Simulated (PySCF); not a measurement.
Gas-phase reaction: 4 C₄H₆ (butadiene) ⇌ C₄H₈ (isobutene) + 4 C₃H₄ (propyne)

Method: PySCF energies plus ideal-gas RRHO corrections (1 bar). 'Table' is the NASA 1993 thermochemical table (part measured, part estimated). † marks an energy on the PBE0/def2-TZVP geometry and frequencies; other levels use their own. CCSD(T) freezes the core. All species are closed-shell singlets. CCSD(T) isn't extrapolated to the basis-set limit. The harmonic model lacks anharmonicity and excited electronic states, which grow with temperature; levels with a mode under 35 cm⁻¹ are left out. Internal rotation in C₄H₆ (butadiene), C₄H₈ (isobutene) is treated as a harmonic vibration of one conformer, which makes the entropy rough.

log10 K (1 bar standard state):

```
T (K)  table  CCSD(T)/def2-SVP†  PBE/def2-TZVP†  PBE0/def2-TZVP
-----  -----  -----------------  --------------  --------------
500    -20.4              -22.1           -23.9           -23.5
800     -9.6              -10.3           -11.4           -11.2
1600    -1.2               -0.7            -1.2            -1.1
1800    -0.3                0.4            -0.1             0.0
2500     1.4                2.7             2.3             2.4
```
Ten kJ in ΔG° is worth 1.04 decades in K at 500 K and 0.21 at 2500 K.
